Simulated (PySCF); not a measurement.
Gas-phase reaction: 2 HSiNH2 + 2 SiH3 ⇌ SiH2(NH2)2 + c-Si3H6

Computed with PySCF and rigid-rotor harmonic-oscillator thermochemistry at 1 bar. † marks an energy on the PBE0/def2-TZVP geometry and frequencies; other levels use their own. MP2 and CCSD(T) freeze the core. 6-31G* has spherical d functions here. Open shells (unrestricted): SiH3 (multiplicity 2); the rest are closed-shell singlets. No R ln 2 is added for the mirror-image form of SiH2(NH2)2. HSiNH2, SiH2(NH2)2, c-Si3H6: computed as isolated molecules; such fragments, hydroxides, amides, oligomers or adducts are transient or little studied in the gas. MP2 isn't extrapolated to the basis-set limit; its ΔH°(298 K) is -462.1 kJ in def2-SVP and -508.4 kJ in def2-TZVPP. CCSD(T) isn't extrapolated to the basis-set limit; its ΔH°(298 K) is -434.2 kJ in def2-SVP and -484.3 kJ in def2-TZVPP. The harmonic model lacks anharmonicity and excited electronic states, which grow with temperature; levels with a mode under 35 cm⁻¹ are left out. Internal rotation in HSiNH2, SiH2(NH2)2 is treated as a harmonic vibration of one conformer, which makes the entropy rough.

```csv
level,"ΔE electronic, kJ","ΔH°(298 K), kJ","ΔS°(298 K), J/K","ΔG°(1000 K), kJ"
CCSD(T)/def2-TZVPP†,-501,-484,-327,-170
HF/6-31G*,-381,-362,-339,-35
M06-2X/def2-TZVP†,-496,-480,-327,-165
MP2/def2-TZVPP†,-525,-508,-327,-194
PBE/def2-TZVP†,-510,-493,-327,-179
PBE0/def2-TZVP,-529,-512,-327,-198
r2SCAN/def2-TZVP†,-532,-515,-327,-201
ωB97M-V/def2-TZVP†,-508,-491,-327,-176
ωB97X-V/def2-TZVP†,-545,-528,-327,-213
```
ΔH° is lowest at ωB97X-V/def2-TZVP† and highest at HF/6-31G*. No reference value is set beside these.
